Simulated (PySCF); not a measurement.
Gas-phase reaction: Ge(OH)₄ + N₂O ⇌ GeO + 2 H₂O + 2 NO

Method: PySCF energies (xtb for GFN2) plus ideal-gas RRHO corrections (1 bar). † marks an energy on the PBE0/def2-TZVP geometry and frequencies; other levels use their own. CCSD(T) freezes the core. 6-31G* has spherical d functions here. Open shells (unrestricted): NO (multiplicity 2, electronic degeneracy 4); the rest are closed-shell singlets. GFN2 has no spin-polarisation term. Spin-orbit splitting is ignored; it lowers the true energy and changes the entropy of NO. B3LYP is the form with VWN-RPA correlation. Ge: all electrons, no relativistic terms. Ge(OH)₄: computed as isolated molecules; such fragments, hydroxides, amides, oligomers or adducts are transient or little studied in the gas. CCSD(T) isn't extrapolated to the basis-set limit; its ΔH°(298 K) is 546.7 kJ in def2-SVP and 600.6 kJ in def2-TZVPP. The harmonic model lacks anharmonicity and excited electronic states, which grow with temperature; levels with a mode under 35 cm⁻¹ are left out. Internal rotation in Ge(OH)₄ is treated as a harmonic vibration of one conformer, which makes the entropy rough. Warning, large T1 diagnostic: GeO (CCSD(T)/def2-SVP†, CCSD(T)/def2-TZVPP†).

```json
[
 {"level": "B3LYP/6-31G*", "ΔE electronic, kJ": "563", "ΔH°(298 K), kJ": "545", "ΔS°(298 K), J/K": "452", "ΔG°(800 K), kJ": "188"},
 {"level": "B3LYP/def2-TZVP†", "ΔE electronic, kJ": "578", "ΔH°(298 K), kJ": "558", "ΔS°(298 K), J/K": "451", "ΔG°(800 K), kJ": "202"},
 {"level": "CCSD(T)/def2-SVP†", "ΔE electronic, kJ": "567", "ΔH°(298 K), kJ": "547", "ΔS°(298 K), J/K": "451", "ΔG°(800 K), kJ": "191"},
 {"level": "CCSD(T)/def2-TZVPP†", "ΔE electronic, kJ": "620", "ΔH°(298 K), kJ": "601", "ΔS°(298 K), J/K": "451", "ΔG°(800 K), kJ": "245"},
 {"level": "GFN2-xTB", "ΔE electronic, kJ": "872", "ΔH°(298 K), kJ": "854", "ΔS°(298 K), J/K": "443", "ΔG°(800 K), kJ": "507"},
 {"level": "HF/6-31G*", "ΔE electronic, kJ": "465", "ΔH°(298 K), kJ": "445", "ΔS°(298 K), J/K": "458", "ΔG°(800 K), kJ": "84"},
 {"level": "PBE/def2-SVP", "ΔE electronic, kJ": "640", "ΔH°(298 K), kJ": "621", "ΔS°(298 K), J/K": "449", "ΔG°(800 K), kJ": "269"},
 {"level": "PBE0/def2-QZVP†", "ΔE electronic, kJ": "633", "ΔH°(298 K), kJ": "614", "ΔS°(298 K), J/K": "451", "ΔG°(800 K), kJ": "258"},
 {"level": "PBE0/def2-SVP†", "ΔE electronic, kJ": "647", "ΔH°(298 K), kJ": "628", "ΔS°(298 K), J/K": "451", "ΔG°(800 K), kJ": "272"},
 {"level": "PBE0/def2-TZVP", "ΔE electronic, kJ": "640", "ΔH°(298 K), kJ": "620", "ΔS°(298 K), J/K": "451", "ΔG°(800 K), kJ": "264"},
 {"level": "r2SCAN/def2-TZVP†", "ΔE electronic, kJ": "666", "ΔH°(298 K), kJ": "646", "ΔS°(298 K), J/K": "451", "ΔG°(800 K), kJ": "291"}
]
```
ΔH° is lowest at HF/6-31G* and highest at GFN2-xTB. No reference value is set beside these.
